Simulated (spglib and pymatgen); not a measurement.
Space group Pnma (No. 62); a = 12.2788 Å, b = 4.0236 Å, c = 13.1621 Å, α = 90.00°, β = 90.00°, γ = 90.00°

```json
[
 {"atom": "Nd", "site": "4c", "symmetry": ".m.", "x": "0.2195", "y": "0.2500", "z": "0.8655"},
 {"atom": "Nd", "site": "4c", "symmetry": ".m.", "x": "0.0428", "y": "0.2500", "z": "0.1482"},
 {"atom": "Nd", "site": "4c", "symmetry": ".m.", "x": "0.0793", "y": "0.2500", "z": "0.6285"},
 {"atom": "S", "site": "4c", "symmetry": ".m.", "x": "0.2716", "y": "0.2500", "z": "0.1961"},
 {"atom": "S", "site": "4c", "symmetry": ".m.", "x": "0.0848", "y": "0.2500", "z": "0.3940"},
 {"atom": "S", "site": "4c", "symmetry": ".m.", "x": "0.3630", "y": "0.2500", "z": "0.4949"},
 {"atom": "N", "site": "4c", "symmetry": ".m.", "x": "0.0437", "y": "0.2500", "z": "0.7979"}
]
```

Task: Describe the stacking of atomic layers parallel to (010) and the surface mesh of an ideal cut.

Result: Surface mesh 12.279 Å × 13.162 Å, angle 90.0°, area 161.61 Å². The stacking repeats (up to a lateral shift) every 4.024 Å. Layers (atoms within 0.1 Å grouped), per mesh:

```
layer  height (Å)      atoms  gap to next (Å)
-----  ----------  ---------  ---------------
1            0.00  N2 Nd6 S6             2.01
2            2.01  N2 Nd6 S6             2.01
```

Coordinates from mp-554001 of the Materials Project (computed, not measured). (spglib and pymatgen; tolerance 0.01 Å.)
